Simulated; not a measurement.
# NaNbSe3 (built on the sites of a database entry of NaNbO3): phonons and vibrational spectra

Task: relax NaNbSe3 (built on the sites of a database entry of NaNbO3), then find its harmonic phonons.

Main program and level: unnamed code; DFT PBEsol, scalar-relativistic, plane waves, PAW.

This is a report of a sequence of runs, with most program output left out.

The structure was built from a prototype and need not be the compound's stable phase.

## Step 1: The structure

The structure is cubic, space group Pm-3m (No. 221). Conventional cell: a = 4.304 Å, b = 4.304 Å, c = 4.304 Å, α = 90.00°, β = 90.00°, γ = 90.00°. Nearest to Na lie 12 Se at 3.04 Å. Nearest to Nb lie 6 Se at 2.15 Å. Nearest to Se lie 2 Nb at 2.15 Å and 4 Na at 3.04 Å. Farther neighbours and most contacts between anions are not listed.

## Step 2: Rough relaxation

A rough relaxation comes first, because large forces or stress need no tight tolerances yet.

input.yaml reads:

```yaml
crystal:
  lattice:
    - [4.30396, 0.0, 0.0]
    - [0.0, 4.30396, 0.0]
    - [0.0, 0.0, 4.30396]
  atoms:
    - { symbol: Na, position: [0.0, 0.0, 0.0] }
    - { symbol: Nb, position: [0.5, 0.5, 0.5] }
    - { symbol: Se, position: [0.5, 0.5, 0.0] }
    - { symbol: Se, position: [0.0, 0.5, 0.5] }
    - { symbol: Se, position: [0.5, 0.0, 0.5] }
kpoints:
  mp_grid: { grid: [6, 6, 6] }
hamiltonian:
  xc: pbesol
scf:
  occupations: { method: gaussian, width: 0.1 }
output:
  forces: true
  stress: true
  eigenvalues: true
relax:
  adjacent_minimum: "off"
  f_tol: 0.05
  max_steps: 80
  cell: { stress_tol: 0.5 }
```

The run is started by

```bash
dft run input.yaml --threads 8 --pin off --max-ram 14336MiB --backend cpu --events-out ev --progress --plain --runs-dir out
```

Run time: 12 s. Hardware: 8 threads of Arm Neoverse N1, shared host; peak memory 0.62 GiB; 84 s of CPU time.

The steps of the relaxation:

| step | energy less that of the first step (eV) | largest force component (eV/Å) | pressure (GPa) | volume (Å³) |
| --- | --- | --- | --- | --- |
| 1 | 0.0000 | 0.0000 | 86.24 | 79.73 |
| 2 | -4.8699 | 0.0000 | 45.25 | 91.96 |
| 3 | -7.4886 | 0.0000 | 19.71 | 105.39 |
| 4 | -8.4625 | 0.0000 | 4.98 | 118.73 |
| 5 | -8.5554 | 0.0000 | -0.72 | 126.21 |
| 6 | -8.5580 | 0.0000 | 0.02 | 125.13 |
| 7* | -8.6456 | 0.0000 | 1.32 | 125.13 |
| 8 | -8.6545 | 0.0000 | 0.23 | 127.02 |
| 9* | -8.6547 | 0.0000 | 0.23 | 127.02 |

Relaxation steps marked * repeat the geometry before them on a plane-wave basis chosen anew for their cell, so energy and pressure can jump there.

The run keeps the 48 symmetry operations that it works with, so distortions that break them were not tested.

| cell as run | before | after | change |
| --- | --- | --- | --- |
| a (Å) | 4.304 | 5.027 | +16.8 % |
| b (Å) | 4.304 | 5.027 | +16.8 % |
| c (Å) | 4.304 | 5.027 | +16.8 % |
| volume (Å³/atom) | 15.95 | 25.40 | +59.3 % |

The relaxed structure:

```xyz
5
Lattice="5.0268 0.0000 0.0000 0.0000 5.0268 0.0000 0.0000 0.0000 5.0268" Properties=species:S:1:pos:R:3 pbc="T T T"
Na    0.0000    0.0000    0.0000
Nb    2.5134    2.5134    2.5134
Se    2.5134    2.5134    0.0000
Se    0.0000    2.5134    2.5134
Se    2.5134    0.0000    2.5134
```

Numbers from this step:

| Property | Result |
| --- | --- |
| pressure | 0.2293 GPa |
| volume per atom | 25.40 Å³ |
| gap on the k-mesh | 0 eV |

In this step the volume went from 15.95 to 25.40 Å³/atom.

## Step 3: Bringing the structure to rest

The cell and atoms are relaxed, since residual forces and stress would shift the frequencies.

input.yaml, the sections that differ from step 2:

```yaml
crystal:
  lattice:
    - [5.0268440786, 0.0, 0.0]
    - [0.0, 5.0268440786, 0.0]
    - [0.0, 0.0, 5.0268440786]
  atoms:
    - { symbol: Na, position: [0.0, 0.0, 0.0] }
    - { symbol: Nb, position: [0.5, 0.5, 0.5] }
    - { symbol: Se, position: [0.5, 0.5, 0.0] }
    - { symbol: Se, position: [0.0, 0.5, 0.5] }
    - { symbol: Se, position: [0.5, 0.0, 0.5] }
kpoints:
  mp_grid: { grid: [8, 8, 8] }
relax:
  adjacent_minimum: "off"
  f_tol: 0.005
  max_steps: 80
  cell: { stress_tol: 0.05 }
# hamiltonian, scf, output: as in step 2
```

Wall time 10 s (8 threads); peak memory 0.67 GiB; 73 s of CPU time.

Little changed from the start: no atom moved by 0.005 Å and no cell edge by 0.1 %.

Numbers from this step:

- pressure: -4.04e-4 GPa
- volume per atom: 25.48 Å³

In this step the volume went from 25.40 to 25.48 Å³/atom.

## Step 4: Relaxing to small forces for the phonons

Phonons need a cell at rest on their own settings, so the relaxation is repeated with tight tolerances on forces and stress on the k mesh and occupations of the first response run.

input.yaml reads:

```yaml
crystal:
  lattice:
    - [5.0315559458, 0.0, 0.0]
    - [0.0, 5.0315559458, 0.0]
    - [0.0, 0.0, 5.0315559458]
  atoms:
    - { symbol: Na, position: [0.0, 0.0, 0.0] }
    - { symbol: Nb, position: [0.5, 0.5, 0.5] }
    - { symbol: Se, position: [0.5, 0.5, 0.0] }
    - { symbol: Se, position: [0.0, 0.5, 0.5] }
    - { symbol: Se, position: [0.5, 0.0, 0.5] }
kpoints:
  mp_grid: { grid: [8, 8, 8] }
hamiltonian:
  xc: pbesol
scf:
  occupations: { method: methfessel_paxton, width: 0.2 }
output:
  forces: true
  stress: true
  eigenvalues: true
relax:
  adjacent_minimum: "off"
  f_tol: 0.001
  max_steps: 60
  cell: { stress_tol: 0.01 }
```

Wall time 5.6 s (8 threads); peak memory 0.66 GiB.

Little changed from the start: no atom moved by 0.005 Å and no cell edge by 0.1 %.

Numbers from this step:

* pressure: -0.002805 GPa

The forces vanish by symmetry and the pressure is -0.003 GPa, within the tolerances set. The cell now holds 25.48 Å³/atom.

## Step 5: Zone-centre response

The zone centre comes first: it holds the modes that light can see, as far as symmetry allows. No field response is asked, since the mesh shows no gap.

Changes to input.yaml since step 4:

```diff
@@ -18,9 +18,4 @@
 output:
-  forces: true
-  stress: true
   eigenvalues: true
-relax:
-  adjacent_minimum: "off"
-  f_tol: 0.001
-  max_steps: 60
-  cell: { stress_tol: 0.01 }
+phonons:
+  method: dfpt
```

It took 79 s on 8 threads; peak memory 2.3 GiB; 9.7 min of CPU time.

This step gave:

- sum-rule residual before enforcement: 3.31e-5 eV/Å²
- point group: m-3m
- highest optical mode at the zone centre (no LO-TO term): 232.8 cm⁻¹
- lowest optical zone-centre mode: -41.73 cm⁻¹

Patterns of degenerate modes are one choice out of their space. Modes at Γ, with each element's share of the kinetic energy (negative means imaginary):

| mode | frequency (cm⁻¹) | symmetry | Na % | Nb % | Se % |
| --- | --- | --- | --- | --- | --- |
| 1 | -41.7 | T1u | 92 | 5 | 3 |
| 2 | -41.7 | T1u | 92 | 5 | 3 |
| 3 | -41.7 | T1u | 92 | 5 | 3 |
| 4 | 0.0 | acoustic | 7 | 26 | 67 |
| 5 | 0.0 | acoustic | 7 | 26 | 67 |
| 6 | 0.0 | acoustic | 7 | 26 | 67 |
| 7 | 43.8 | T2u | 0 | 0 | 100 |
| 8 | 43.8 | T2u | 0 | 0 | 100 |
| 9 | 43.8 | T2u | 0 | 0 | 100 |
| 10 | 55.7 | T1u | 2 | 51 | 47 |
| 11 | 55.7 | T1u | 2 | 51 | 47 |
| 12 | 55.7 | T1u | 2 | 51 | 47 |
| 13 | 232.8 | T1u | 0 | 18 | 82 |
| 14 | 232.8 | T1u | 0 | 18 | 82 |
| 15 | 232.8 | T1u | 0 | 18 | 82 |

Displacements in mode 3 (-41.7 cm⁻¹), the largest set to 1:
```
Na1  0.00  1.00  0.15
Nb2  0.00 -0.12 -0.02
Se3  0.00 -0.03 -0.01
Se4  0.00 -0.03 -0.01
Se5  0.00 -0.09 -0.01
```

Displacements in mode 14 (232.8 cm⁻¹), the largest set to 1:
```
Na1  0.00 -0.02  0.02
Nb2  0.00  0.31 -0.45
Se3  0.00  0.16  1.00
Se4  0.00  0.16 -0.24
Se5  0.00 -0.68 -0.24
```

Before it was imposed, the acoustic sum rule was missed by 3.3e-5 eV/Å². Small misses are needed for a sound result but don't prove that mesh and cutoff are converged. The lowest optical mode is imaginary, 41.7i cm⁻¹, so the energy falls along it.

## Step 6: The dispersion

Stability and thermal properties need the whole zone. Linear response on a 2×2×2 q mesh gives force constants as far as a supercell of that size would.

Changes to input.yaml since step 5:

```diff
@@ -21 +21,8 @@
   method: dfpt
+  qmesh: [2, 2, 2]
+  temperatures: { t_max: 1000, t_step: 50 }
+  qpath:
+    path:
+      - [[0.0, 0.0, 0.0], [0.0, 0.5, 0.0], [0.5, 0.5, 0.0], [0.0, 0.0, 0.0], [0.5, 0.5, 0.5], [0.0, 0.5, 0.0]]
+      - [[0.5, 0.5, 0.5], [0.5, 0.5, 0.0]]
+    npoints: 10
```

The job ended after 6.2 min (8 threads; peak memory 2 GiB).

Numbers from this step:

```
sum-rule residual before enforcement                    : 4.18e-5 eV/Å²
lowest frequency on the path                            : -140.7 cm⁻¹
highest frequency on the path or at a solved wavevector : 288.2 cm⁻¹
lowest mode on the q mesh (acoustic modes at Γ apart)   : -140.7 cm⁻¹
```

Frequencies (cm⁻¹) solved at each irreducible wavevector; negative means imaginary. Frequencies by wavevector, by row:

| q in reciprocal lattice units | star | mode 1 | mode 2 | mode 3 | mode 4 | mode 13 | mode 14 | mode 15 |
| --- | --- | --- | --- | --- | --- | --- | --- | --- |
| 0 0 0 | 1 | -41.7 | -41.7 | -41.7 | 0 | 232.8 | 232.8 | 232.8 |
| 0 0 -0.5 | 3 | -36.9 | -36.9 | -31.2 | -31.2 | 229.3 | 229.3 | 247.4 |
| 0 -0.5 -0.5 | 3 | -58.5 | -53.2 | -35.9 | -35.9 | 185.6 | 226.1 | 268.3 |
| -0.5 -0.5 -0.5 | 1 | -140.7 | -140.7 | -58.4 | -58.4 | 183.2 | 183.2 | 286.1 |

Interpolated from a 2×2×2 q mesh. Phonon branches along the path, in cm⁻¹:

| point | branch 1 | branch 2 | branch 3 | branch 4 | branch 12 | branch 13 | branch 14 | branch 15 |
| --- | --- | --- | --- | --- | --- | --- | --- | --- |
| Γ | -42 | -42 | -42 | 0 | 56 | 233 | 233 | 233 |
| halfway | -40 | -40 | -32 | -12 | 133 | 231 | 231 | 240 |
| X | -37 | -37 | -31 | -31 | 185 | 229 | 229 | 247 |
| halfway | -43 | -38 | -36 | -35 | 174 | 185 | 228 | 267 |
| M | -58 | -53 | -36 | -36 | 186 | 186 | 226 | 268 |
| halfway | -39 | -38 | -36 | -26 | 135 | 200 | 230 | 260 |
| Γ | -42 | -42 | -42 | 0 | 56 | 233 | 233 | 233 |
| halfway | -40 | -38 | -38 | -25 | 136 | 191 | 191 | 279 |
| R | -141 | -141 | -58 | -58 | 183 | 183 | 183 | 286 |
| halfway | -43 | -39 | -37 | -34 | 156 | 182 | 185 | 285 |
| X | -37 | -37 | -31 | -31 | 185 | 229 | 229 | 247 |
| jump to R | -141 | -141 | -58 | -58 | 183 | 183 | 183 | 286 |
| halfway | -94 | -58 | -34 | -34 | 162 | 184 | 184 | 287 |
| M | -58 | -53 | -36 | -36 | 186 | 186 | 226 | 268 |

Tetrahedra on a 12×12×12 mesh, mean over bins of 5 cm-1. Interpolated from a 2×2×2 q mesh. Table of phonon density of states by wavenumber; read off at these points:

| wavenumber (cm⁻¹) | phonon density of states (1/cm⁻¹/cell) |
| --- | --- |
| -142 | 0 |
| -132 | 6.2e-4 |
| -118 | 0.00146 |
| -108 | 0.00184 |
| -98 | 0.00218 |
| -82 | 0.00314 |
| -72 | 0.00415 |
| -62 | 0.00582 |
| -48 | 0.0450 |
| -38 | 0.300 |
| -28 | 0.0623 |
| -12 | 0.0250 |
| -2 | 0.0191 |
| 8 | 0.0209 |
| 22 | 0.0270 |
| 32 | 0.0274 |
| 42 | 0.0715 |
| 58 | 0.0844 |
| 68 | 0.0704 |
| 78 | 0.0679 |
| 88 | 0.0539 |
| 102 | 0.0720 |
| 108 | 0.0916 |
| 112 | 0.0729 |
| 122 | 0.0129 |
| 138 | 0.00574 |
| 148 | 0.00766 |
| 158 | 0.0211 |
| 172 | 0.0257 |
| 182 | 0.102 |
| 192 | 0.0241 |
| 208 | 0.0214 |
| 218 | 0.0302 |
| 228 | 0.0494 |
| 242 | 0.00484 |
| 252 | 0.0121 |
| 262 | 0.0196 |
| 278 | 0.0235 |
| 288 | 0.0294 |

The partial phonon density of states has structure finer than the step of the table below, so its rows give means over 20 cm⁻¹, whole bins alone (the curve runs from -144 to 307 cm⁻¹). Peaks (cm⁻¹: height): Na -35.9: 0.231; Nb -41.5: 0.0163, 94.5: 0.0136, 139.8: 0.0135, 182.3: 0.0746; Se -50.0: 0.0381, 23.6: 0.0336, 57.6: 0.0660, 74.6: 0.0626, 111.5: 0.0724, 227.7: 0.0330, 284.3: 0.0271.

Phonopy on the run's constants, 11x11x11 mesh, Gaussian sigma 3.2 cm-1. Interpolated from a 2×2×2 q mesh. Partial phonon density of states against wavenumber; means over each step; values in 1/cm⁻¹/cell:

| wavenumber (cm⁻¹) | Na | Nb | Se |
| --- | --- | --- | --- |
| -120 | 0 | 1.1e-5 | 0.00120 |
| -100 | 4.2e-6 | 6.4e-5 | 0.00280 |
| -80 | 4.2e-5 | 1.0e-4 | 0.00229 |
| -60 | 6.9e-4 | 0.00110 | 0.0150 |
| -40 | 0.125 | 0.0113 | 0.0290 |
| -20 | 0.0165 | 0.00711 | 0.0202 |
| 0 | 6.3e-4 | 0.00297 | 0.00522 |
| 20 | 0.00170 | 0.00354 | 0.0248 |
| 40 | 0.00225 | 0.00413 | 0.0390 |
| 60 | 8.9e-4 | 0.0109 | 0.0571 |
| 80 | 4.7e-4 | 0.00766 | 0.0529 |
| 100 | 5.1e-4 | 0.00999 | 0.0568 |
| 120 | 2.0e-4 | 0.00320 | 0.0367 |
| 140 | 1.0e-4 | 0.00699 | 0.00129 |
| 160 | 2.2e-4 | 0.0177 | 0.00466 |
| 180 | 3.7e-4 | 0.0446 | 0.00847 |
| 200 | 2.6e-5 | 0.00800 | 0.0124 |
| 220 | 0 | 0.00664 | 0.0266 |
| 240 | 0 | 0.00178 | 0.00975 |
| 260 | 2.1e-6 | 0.00119 | 0.0174 |
| 280 | 8.0e-7 | 9.0e-4 | 0.0242 |

Symmetry leaves 4 wavevectors to solve. The lowest mode among them, the acoustic zeros apart, lies at q = (-0.5, -0.5, -0.5) and is imaginary, 140.7i cm⁻¹, so the energy falls along it.

## Step 7: Another isotope

An isotope changes the mass and not the force constants, so no new electronic calculation is needed; the shifts show which modes move this element.

The same force constants with the mass of Se changed from 78.971 to 81.917 u (phonopy, no LO-TO term). Both lists are sorted by frequency; levels can cross, so a row need not hold one and the same mode. Modes under 3 cm⁻¹ are left out. Isotope shifts, by row, the first 40 of 57 rows:

| q | rank | natural mass (cm⁻¹) | changed mass (cm⁻¹) |
| --- | --- | --- | --- |
| 0 0 0 | 1 | -41.73 | -41.71 |
| 0 0 0 | 2 | -41.73 | -41.71 |
| 0 0 0 | 3 | -41.73 | -41.71 |
| 0 0 0 | 7 | 43.75 | 42.96 |
| 0 0 0 | 8 | 43.75 | 42.96 |
| 0 0 0 | 9 | 43.75 | 42.96 |
| 0 0 0 | 10 | 55.67 | 55.19 |
| 0 0 0 | 11 | 55.67 | 55.19 |
| 0 0 0 | 12 | 55.67 | 55.19 |
| 0 0 0 | 13 | 232.8 | 229.3 |
| 0 0 0 | 14 | 232.8 | 229.3 |
| 0 0 0 | 15 | 232.8 | 229.3 |
| 0 0 -0.5 | 1 | -36.88 | -36.88 |
| 0 0 -0.5 | 2 | -36.88 | -36.88 |
| 0 0 -0.5 | 3 | -31.17 | -31.01 |
| 0 0 -0.5 | 4 | -31.17 | -31.01 |
| 0 0 -0.5 | 5 | -21.17 | -21.17 |
| 0 0 -0.5 | 6 | 46.92 | 46.16 |
| 0 0 -0.5 | 7 | 46.92 | 46.16 |
| 0 0 -0.5 | 8 | 58.36 | 57.3 |
| 0 0 -0.5 | 9 | 82.46 | 81 |
| 0 0 -0.5 | 10 | 82.94 | 81.44 |
| 0 0 -0.5 | 11 | 82.94 | 81.44 |
| 0 0 -0.5 | 12 | 185.2 | 185.2 |
| 0 0 -0.5 | 13 | 229.3 | 225.9 |
| 0 0 -0.5 | 14 | 229.3 | 225.9 |
| 0 0 -0.5 | 15 | 247.4 | 242.9 |
| 0 -0.5 -0.5 | 1 | -58.5 | -57.44 |
| 0 -0.5 -0.5 | 2 | -53.23 | -53.06 |
| 0 -0.5 -0.5 | 3 | -35.86 | -35.86 |
| 0 -0.5 -0.5 | 4 | -35.86 | -35.86 |
| 0 -0.5 -0.5 | 5 | -33.14 | -33.14 |
| 0 -0.5 -0.5 | 6 | 48.18 | 47.3 |
| 0 -0.5 -0.5 | 7 | 72.88 | 71.57 |
| 0 -0.5 -0.5 | 8 | 72.88 | 71.57 |
| 0 -0.5 -0.5 | 9 | 81.83 | 80.35 |
| 0 -0.5 -0.5 | 10 | 81.83 | 80.35 |
| 0 -0.5 -0.5 | 11 | 122.1 | 119.9 |
| 0 -0.5 -0.5 | 12 | 185.6 | 185.5 |
| 0 -0.5 -0.5 | 13 | 185.6 | 185.5 |

A mode of this element alone would shift by -1.81 %. The highest zone-centre frequency without the field goes from 232.8 to 229.3 cm⁻¹ (-1.5 %).

## Step 8: Outcome

| Property | Result |
| --- | --- |
| space group after relaxation (within 0.01 Å) | Pm-3m |
| volume per atom | 25.5 Å³ |
| electronic character | no gap on this mesh |
| highest optical mode at the zone centre (no LO-TO term) | 233 cm⁻¹ |
| lowest optical zone-centre mode | -41.7 cm⁻¹ |
| lowest mode on the q mesh (acoustic modes at Γ apart) | -141 cm⁻¹ |
| highest frequency on the path or at a solved wavevector | 288 cm⁻¹ |
| imaginary modes on the 2×2×2 q mesh | yes |

What this shows: Modes are clearly imaginary (beyond 10i cm⁻¹) at 4 of the 4 irreducible wavevectors, most at q = (-0.5, -0.5, -0.5) (140.7i cm⁻¹), so this structure is not a minimum of the energy. The optical modes at Γ span -42 to 233 cm⁻¹ (negative means imaginary). The highest mode in this list at Γ, 232.8 cm⁻¹, is mostly motion of Se (82 % of the kinetic energy). With no gap, or one that is small against the smearing, the frequencies hang on the k mesh and the smearing, most of all near Kohn anomalies. A phonon run warned that its eigensolver left some bands unconverged in a pass. The starting cell was built on a prototype and not taken from a measurement, so the phase need not exist. These are harmonic frequencies at zero temperature: anharmonic shifts, linewidths and thermal expansion are left out.

[Logs are printed without paths, hosts, clocks, repeated set-up lines and the standing remarks that a program may print on its own settings, such as how far it seeks lower states.]

[Hosts, paths, dates, database ids (printed as entryN), source tags and the programs' standing remarks are cut or masked in the printed files.]
